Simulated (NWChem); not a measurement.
System: C$_{2}$H$_{4}$Cl$_{2}$Si; SMILES C=C(Cl)[SiH2]Cl

The following NWChem deck was run.

```
start job
memory heap 200 mb stack 900 mb global 1100 mb
geometry units angstroms noautosym nocenter noautoz
  C     -1.477513    -1.618558    -0.690640
  C     -0.480320    -0.955066    -0.098125
  Cl     1.098578    -1.674075     0.064507
  Si    -0.647901     0.763946     0.629843
  Cl     0.586118     2.080872    -0.376391
  H     -2.460591    -1.149844    -0.790444
  H     -1.348719    -2.629611    -1.088527
  H     -2.060732     1.204393     0.467196
  H     -0.238188     0.754046     2.058970
end
basis spherical
  * library def2-svp
end
dft
  xc pbe0
  iterations 150
end
cosmo
  do_cosmo_smd true
  solvent toluene
end
task dft energy
```

The geometry was optimised at PBE0/def2-SVP. Solvent: toluene.

Level: PBE0/def2-SVP with SMD (1 M gas to 1 M solution), gas-phase geometry. Reactions with the solvent are ignored.

Problem. Give the results of this calculation. (PBE0/def2-SVP, SMD on the gas-phase geometry.) Quantities: solvation free energy (kcal/mol); cavity-dispersion-structure term (kcal/mol); dipole in solution (D).

Solution. 
| Property | Result |
|---|---|
| solvation free energy (kcal/mol) | -3.4 |
| cavity-dispersion-structure term (kcal/mol) | -1.9 |
| dipole in solution (D) | 2.64 |
